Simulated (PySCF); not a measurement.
Excitations are Tamm–Dancoff values on a coarser integration grid. The basis has no diffuse functions, so Rydberg states are missing or too high.

Cartesian coordinates (Å):
SMILES: [NH2][In]([NH2])[F]
```xyz
8

N      1.8336    -0.5499     0.1823
In     0.0352     0.3402    -0.0155
N     -1.9099    -0.1860     0.0555
F      0.2344     2.2621    -0.3802
H      2.5611    -0.0267    -0.2927
H      1.8747    -1.5101    -0.1383
H     -2.1281    -0.9362     0.7005
H     -2.5010     0.6067     0.2809
```
Charge 0, spin multiplicity 1.

Task: Give the T1 excitation (TDA), brightest of the four lowest singlets (TDA), HOMO–LUMO gap, S1 excitation (TDA) and dipole moment at the level r2SCAN-D4/def2-TZVP in PySCF.

Result: 
```yaml
T1 excitation (TDA): 4.13 eV
brightest of the four lowest singlets (TDA): 5.05 eV
HOMO–LUMO gap: 4.59 eV
S1 excitation (TDA): 4.74 eV
dipole_moment: 3.16 D
```
